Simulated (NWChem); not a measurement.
# C2H4BFO2; SMILES O=CB(O)CF

```xyz
10

O     -0.7514    -2.2625     0.0000
C      0.3140    -1.6848     0.0000
B      0.3918    -0.0832     0.0000
O      1.5971     0.5039     0.0000
C     -0.9095     0.8086     0.0000
F     -0.5377     2.1485     0.0000
H      1.2714    -2.2761     0.0000
H      1.4986     1.4692     0.0000
H     -1.5410     0.6064    -0.8837
H     -1.5410     0.6064     0.8837
```
Atoms are numbered in this order, from 1.

Results from NWChem. The geometry was optimised at PBE0/def2-SVP. Ions are spin-unrestricted doublets at the neutral geometry; other ion states weren't tried.

Problem. Order these by “vertical ionisation energy, ΔSCF (eV)”, lowest first: LDA (Slater exchange, VWN5)/def2-SVP; PBE/def2-SVP; CAM-B3LYP/def2-SVP.

Solution. PBE/def2-SVP (9.12), LDA (Slater exchange, VWN5)/def2-SVP (9.28), CAM-B3LYP/def2-SVP (9.81)
